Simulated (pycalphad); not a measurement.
CALPHAD calculation (pycalphad, COST 507 light-alloy database (1999)), 1 atm. These are 1990s assessments: newer ones move some temperatures and phases. Diffusion is slow at the low end, where real alloys seldom reach equilibrium.

**Ti-1.819W (wt.%): equilibrium cooling sequence**

```csv
T (K),phases above,phases below
1961.8,liquid,bcc + liquid
1948.0,bcc + liquid,bcc
1143.4,bcc,bcc + hcp
```

Changes were sought between steps of 40 K, so a narrower field can be missed.
